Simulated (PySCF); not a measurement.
Gas-phase reaction: Cu₂ → 2 Cu

Method: PySCF energies plus ideal-gas RRHO corrections (1 bar). 'Table' is the NASA 1993 thermochemical table (part measured, part estimated). After a fit of one offset per element over all species, the range-separated, M06-2X, PBE0/def2-QZVP and CCSD(T)/def2-TZVPP enthalpies, where run, lie to one side of the table for Cu₂ (-17 kJ/mol): a fault of the table's entry, another state or a shared error of the levels is possible; this was not checked at source. † marks an energy on the PBE0/def2-TZVP geometry and frequencies; other levels use their own. MP2 freezes the core. Open shells (unrestricted): Cu (multiplicity 2); the rest are closed-shell singlets. B3LYP is the form with VWN-RPA correlation. Cu: all electrons, no relativistic terms. MP2 isn't extrapolated to the basis-set limit. The table's entry may be an old estimate for Cu₂ (not checked at source).

```csv
level,"ΔH°(298 K), kJ"
table,189.8
B3LYP/def2-TZVP†,?
HF/def2-TZVP†,41.1
MP2/def2-TZVPP†,?
PBE/def2-SVP,?
PBE0/def2-QZVP†,172.5
```

Complete the blanks.


- B3LYP/def2-TZVP†, ΔH°(298 K), kJ: 174.5
- MP2/def2-TZVPP†, ΔH°(298 K), kJ: 178.3
- PBE/def2-SVP, ΔH°(298 K), kJ: 249.3
